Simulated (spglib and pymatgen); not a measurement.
**Dy$_{5}$Ni$_{2}$Sb structure problem**

A powder of Dy$_{5}$Ni$_{2}$Sb is tetragonal.

Simulated powder pattern, Cu Kα, λ = 1.54184 Å (kinematic, ideal powder, no thermal factors, no anomalous dispersion; the 18 strongest lines at most, above 1 %, up to 2θ = 90°):

```csv
2θ (°),I/Imax (%)
27.00,34
31.80,36
33.22,14
33.24,100
36.00,40
37.28,69
43.35,17
53.74,11
53.75,11
55.67,16
55.72,13
55.74,10
58.46,25
68.92,7.3
68.98,19
69.75,16
74.66,7.5
85.90,8.9
```

Q: Assign Miller indices and find the cell.

A: Centring I, a = b = 7.628 Å, c = 13.193 Å, α = β = γ = 90.00°. Lines: 27.00° (211), 31.80° (114), 33.22° (220), 33.24° (213), 36.00° (204), 37.28° (310), 43.35° (215), 53.74° (420), 53.75° (413), 55.67° (404), 55.72° (217), 55.74° (008), 58.46° (334), 68.92° (514), 68.98° (318), 69.75° (523), 74.66° (600), 85.90° (2 1 11). The structure behind the pattern has space group I4/mcm (No. 140); the lines alone need not fix it.

The structure is the DFT-relaxed one (GGA, GGA+U or r2SCAN) of Materials Project entry mp-9353. (spglib and pymatgen; tolerance 0.01 Å.)
